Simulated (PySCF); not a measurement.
Gas-phase reaction: 2 SnH3F + H2O2 = SnH2F2 + 2 H2 + Sn(OH)2

Energies from PySCF (xtb for GFN2), thermal terms from the rigid-rotor harmonic-oscillator model, ideal gas at 1 bar. S°(298 K) at PBE0/def2-TZVP differs from the NASA 1993 table for H2O2 (-8 J/mol/K); whether the harmonic model or the table's entry is off was not settled. † marks an energy on the PBE0/def2-TZVP geometry and frequencies; other levels use their own. MP2 and CCSD(T) freeze the core. All species are closed-shell singlets. Sn: scalar-relativistic def2 core potential, no spin-orbit coupling. No R ln 2 is added for the mirror-image form of H2O2. SnH3F, SnH2F2, Sn(OH)2: computed as isolated molecules; such fragments, hydroxides, amides, oligomers or adducts are transient or little studied in the gas. MP2 isn't extrapolated to the basis-set limit; its ΔH°(298 K) is -384.6 kJ in def2-SVP and -440.3 kJ in def2-TZVPP. CCSD(T) isn't extrapolated to the basis-set limit; its ΔH°(298 K) is -353.8 kJ in def2-SVP and -395.3 kJ in def2-TZVPP. The harmonic model lacks anharmonicity and excited electronic states, which grow with temperature; levels with a mode under 35 cm⁻¹ are left out. Internal rotation in H2O2, Sn(OH)2 is treated as a harmonic vibration of one conformer, which makes the entropy rough. Warning, point group unlike the PBE0 one: H2O2 (GFN2-xTB).

```
level                ΔE electronic, kJ  ΔH°(298 K), kJ  ΔS°(298 K), J/K  ΔG°(2500 K), kJ
-------------------  -----------------  --------------  ---------------  ---------------
CCSD(T)/def2-TZVPP†               -386            -395               92             -668
GFN2-xTB                          -345            -357              104             -662
M06-2X/def2-TZVP†                 -425            -435               92             -708
MP2/def2-TZVPP†                   -431            -440               92             -713
PBE/def2-SVP                      -354            -362               92             -630
PBE/def2-TZVP†                    -389            -399               92             -672
PBE0/def2-QZVP†                   -377            -386               92             -659
ωB97X-V/def2-TZVP†                -373            -383               92             -656
```
ΔH° is lowest at MP2/def2-TZVPP† and highest at GFN2-xTB. No reference value is set beside these.
